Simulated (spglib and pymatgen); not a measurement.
Space group C2/c (No. 15); a = 6.988 Å, b = 8.090 Å, c = 9.206 Å, α = 90.00°, β = 110.39°, γ = 90.00°

```csv
atom,site,symmetry,x,y,z
Cu,8f,1,0.4752,0.1860,0.0093
P,8f,1,0.1933,0.0116,0.2064
O,8f,1,0.1643,0.1482,0.6197
O,8f,1,0.2245,0.1577,0.1138
O,4e,2,0.0000,0.0595,0.2500
O,8f,1,0.3725,0.0006,0.3618
```

**Question.** List the spots of the zero-order Laue zone for the beam along [100].

**Answer.** one of each Friedel pair, out to 0.60 1/Å (kinematic intensities, thin crystal, no double diffraction; above 0.5 % of the strongest):

```tsv
hkl	g (1/Å)	d (Å)	I (%)
020	0.247	4.045	13
021	0.273	3.663	3.7
0 2 -1	0.273	3.663	3.7
022	0.339	2.951	100
0 2 -2	0.339	2.951	100
004	0.464	2.157	2.0
040	0.494	2.022	5.2
041	0.508	1.969	2.2
0 4 -1	0.508	1.969	2.2
024	0.525	1.904	1.7
0 2 -4	0.525	1.904	1.7
042	0.546	1.831	11
0 4 -2	0.546	1.831	11
043	0.604	1.654	5.5
0 4 -3	0.604	1.654	5.5
```

Structure: Materials Project mp-3638, relaxed with DFT. Analysis: spglib and pymatgen, 0.01 Å.
